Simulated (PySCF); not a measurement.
Gas-phase reaction: B + 3 F + NH₃ → BF₃.NH₃

Computed with PySCF (xtb for GFN2) and rigid-rotor harmonic-oscillator thermochemistry at 1 bar. † marks an energy on the PBE0/def2-TZVP geometry and frequencies; other levels use their own. 6-31G* has spherical d functions here. Open shells (unrestricted): B (multiplicity 2), F (multiplicity 2); the rest are closed-shell singlets. GFN2 has no spin-polarisation term. Spin-orbit splitting is ignored; it lowers the true energy and changes the entropy of B, F. B3LYP is the form with VWN-RPA correlation. Adducts (BF₃.NH₃) have no counterpoise correction, and HF, PBE, BLYP, B3LYP and PBE0 lack dispersion. BF₃.NH₃: computed as isolated molecules; such fragments, hydroxides, amides, oligomers or adducts are transient or little studied in the gas.

B3LYP/6-31G* gives ΔH°(298 K) = -2037 kJ.

Problem. What do PBE/def2-TZVP†, GFN2-xTB, PBE0/def2-TZVP give?

Solution. PBE/def2-TZVP†: -2075 kJ; GFN2-xTB: -2085 kJ; PBE0/def2-TZVP: -2018 kJ. For scale, ΔH°(298 K) is -2037 kJ at this level, -2034 kJ at ωB97M-V/def2-TZVP†, and runs from -2396 to -1553 kJ over the 20 levels computed († marks an energy on the PBE0/def2-TZVP geometry).
